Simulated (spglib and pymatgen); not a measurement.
**K2CoP4H8O16: a form to analyse**

The cell below is in an arbitrary setting: basis, origin, orientation and order of atoms are not standard.

```
K2CoP4H8O16
1.0
   -5.40522    -6.23346     7.05014
    0.84746     7.26321     0.00000
   -3.09033    -8.29296    -7.05014
Co H K O P
1 8 2 16 4
Direct
  0.93032   0.48054   0.90956
  0.18392   0.56114   0.19206
  0.67672   0.39994   0.62706
  0.48642   0.38494   0.03046
  0.80372   0.76014   0.13866
  0.37422   0.57614   0.78866
  0.04462   0.18154   0.81296
  0.81602   0.77954   0.00616
  0.05692   0.20094   0.68046
  0.53762   0.26454   0.32356
  0.32302   0.69654   0.49556
  0.36382   0.19054   0.89586
  0.68582   0.95424   0.80116
  0.66062   0.19484   0.47576
  0.86822   0.44224   0.20256
  0.13772   0.90044   0.22636
  0.87932   0.81634   0.08726
  0.17482   0.00684   0.01796
  0.17232   0.30874   0.98376
  0.19402   0.28094   0.59456
  0.72292   0.06064   0.59276
  0.49682   0.77054   0.92326
  0.98132   0.14474   0.73186
  0.66662   0.68014   0.22456
  0.68832   0.65234   0.83536
  0.20002   0.76624   0.34336
  0.99242   0.51884   0.61656
  0.75122   0.08994   0.47206
  0.18112   0.03074   0.89676
  0.67952   0.93034   0.92236
  0.10942   0.87114   0.34706
```

Task: Find the space group, the conventional cell and the occupied Wyckoff positions.

Result: Triclinic, point group -1, Pearson symbol aP31; the primitive cell holds 31 atoms. Sites, in one of the equivalent choices of origin:

Space group P-1 (No. 2); a = 6.8006 Å, b = 7.3125 Å, c = 7.4696 Å, α = 80.11°, β = 72.53°, γ = 83.34°

| atom | site | symmetry | x | y | z |
|---|---|---|---|---|---|
| K | 2i | 1 | 0.1073 | 0.7373 | 0.3067 |
| Co | 1h | -1 | 0.5000 | 0.5000 | 0.5000 |
| H | 2i | 1 | 0.2464 | 0.0445 | 0.4711 |
| H | 2i | 1 | 0.0561 | 0.2726 | 0.0648 |
| H | 2i | 1 | 0.6266 | 0.6771 | 0.1443 |
| H | 2i | 1 | 0.3857 | 0.1833 | 0.7109 |
| P | 2i | 1 | 0.3209 | 0.2740 | 0.2416 |
| P | 2i | 1 | 0.7508 | 0.1878 | 0.2364 |
| O | 2i | 1 | 0.5621 | 0.2308 | 0.1449 |
| O | 2i | 1 | 0.2926 | 0.3957 | 0.3906 |
| O | 2i | 1 | 0.2363 | 0.3517 | 0.0787 |
| O | 2i | 1 | 0.2303 | 0.0822 | 0.3359 |
| O | 2i | 1 | 0.7445 | 0.3266 | 0.3639 |
| O | 2i | 1 | 0.9335 | 0.2098 | 0.0528 |
| O | 2i | 1 | 0.2580 | 0.0120 | 0.6678 |
| O | 2i | 1 | 0.4490 | 0.2909 | 0.7287 |

Structure: Materials Project mp-1195899, relaxed with DFT. By spglib and pymatgen, symprec 0.01 Å.
